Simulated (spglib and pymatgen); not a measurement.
```cif
data_Ho2K6O16P4
_chemical_formula_sum 'K6 Ho2 P4 O16'
_space_group_name_H-M_alt 'P21/m'
_space_group_IT_number 11
_space_group_name_Hall '-P 2yb'
_cell_length_a 7.50369
_cell_length_b 5.68538
_cell_length_c 9.44490
_cell_angle_alpha 90.000
_cell_angle_beta 91.185
_cell_angle_gamma 90.000
loop_
_space_group_symop_operation_xyz
  'x, y, z'
  '-x, -y, -z'
  '-x, y+1/2, -z'
  'x, -y+1/2, z'
loop_
_atom_site_label
_atom_site_type_symbol
_atom_site_symmetry_multiplicity
_atom_site_Wyckoff_symbol
_atom_site_fract_x
_atom_site_fract_y
_atom_site_fract_z
_atom_site_occupancy
K1 K 2 e 0.20400 0.25000 0.08190 1
K2 K 2 e 0.63820 0.25000 0.41210 1
K3 K 2 e 0.50310 0.75000 0.19150 1
Ho1 Ho 2 e 0.00610 0.75000 0.28790 1
P1 P 2 e 0.18250 0.25000 0.42860 1
P2 P 2 e 0.77380 0.25000 0.09080 1
O1 O 2 e 0.01800 0.75000 0.53560 1
O2 O 2 e 0.28410 0.25000 0.57480 1
O3 O 4 f 0.23150 0.02650 0.34080 1
O4 O 4 f 0.85220 0.02610 0.16610 1
O5 O 2 e 0.17030 0.75000 0.06760 1
O6 O 2 e 0.56930 0.25000 0.10350 1
```

Problem. Decompose the zone-centre vibrations into irreducible representations and say which are IR or Raman active.

Solution. Point group 2/m, 28 atoms in the primitive cell, 84 modes. Γ = 26Ag + 16Bg + 16Au + 26Bu. Acoustic: Au + 2Bu. IR active: 15Au + 24Bu. Raman active: 26Ag + 16Bg. Silent: none. (Labels as in phonopy's character tables, standard setting.)

Structure: Materials Project mp-1192630, relaxed with DFT. By spglib and pymatgen, symprec 0.01 Å.
